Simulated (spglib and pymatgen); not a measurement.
**RuSeS in P2₁3**

Space group P2₁3 (No. 198); a = 5.8363 Å, b = 5.8363 Å, c = 5.8363 Å, α = 90.00°, β = 90.00°, γ = 90.00°

| atom | site | symmetry | x | y | z |
|---|---|---|---|---|---|
| Ru | 4a | .3. | 0.0083 | 0.0083 | 0.0083 |
| Se | 4a | .3. | 0.3812 | 0.3812 | 0.3812 |
| S | 4a | .3. | 0.6164 | 0.6164 | 0.6164 |

In the conventional cell, repeated periodically, the Ru atom at (0.0083, 0.0083, 0.0083) of the first cell is replaced by Sc; no atom relaxes.

Question: Give the symmetry of the changed crystal and its independent sites.

Answer: Trigonal, point group 3 (order 3, from 12), Pearson symbol hR12. Geometry alone; nothing is said of energy. Sites in one of the equivalent settings:

Space group R3, hexagonal axes (No. 146); a = 8.254 Å, b = 8.254 Å, c = 10.109 Å, α = 90.00°, β = 90.00°, γ = 120.00°

```json
[
 {"atom": "Ru", "site": "9b", "symmetry": "1", "x": "0.1777", "y": "0.3388", "z": "0.3306"},
 {"atom": "Sc", "site": "3a", "symmetry": "3.", "x": "0.0000", "y": "0.0000", "z": "0.0083"},
 {"atom": "Se", "site": "9b", "symmetry": "1", "x": "0.4125", "y": "0.0875", "z": "0.2063"},
 {"atom": "Se", "site": "3a", "symmetry": "3.", "x": "0.0000", "y": "0.0000", "z": "0.3812"},
 {"atom": "S", "site": "9b", "symmetry": "1", "x": "0.2558", "y": "0.2442", "z": "0.1279"},
 {"atom": "S", "site": "3a", "symmetry": "3.", "x": "0.0000", "y": "0.0000", "z": "0.6164"}
]
```

Coordinates from mp-1219501 of the Materials Project (computed, not measured). Analysis: spglib and pymatgen, 0.01 Å.
